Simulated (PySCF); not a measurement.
Gas-phase reaction: GeF₃ + 2 O → GeO₂ + 3 F

Energies from PySCF, thermal terms from the rigid-rotor harmonic-oscillator model, ideal gas at 1 bar. † marks an energy on the PBE0/def2-TZVP geometry and frequencies; other levels use their own. 6-31G* has spherical d functions here. Open shells (unrestricted): GeF₃ (multiplicity 2), O (multiplicity 3), F (multiplicity 2); the rest are closed-shell singlets. Spin-orbit splitting is ignored; it lowers the true energy and changes the entropy of O, F. B3LYP is the form with VWN-RPA correlation. Ge: all electrons, no relativistic terms. GeF₃, GeO₂: computed as isolated molecules; such fragments, hydroxides, amides, oligomers or adducts are transient or little studied in the gas.

```json
[
 {"level": "B3LYP/6-31G*", "ΔH°(298 K), kJ": "443"},
 {"level": "B3LYP/def2-TZVP†", "ΔH°(298 K), kJ": "___"},
 {"level": "PBE/def2-SVP", "ΔH°(298 K), kJ": "394"},
 {"level": "PBE0/def2-QZVP†", "ΔH°(298 K), kJ": "___"},
 {"level": "PBE0/def2-SVP†", "ΔH°(298 K), kJ": "___"},
 {"level": "ωB97X-V/def2-TZVP†", "ΔH°(298 K), kJ": "427"}
]
```

### Question
Some entries are withheld; supply them.

### Answer

- B3LYP/def2-TZVP†, ΔH°(298 K), kJ: 406
- PBE0/def2-QZVP†, ΔH°(298 K), kJ: 419
- PBE0/def2-SVP†, ΔH°(298 K), kJ: 430
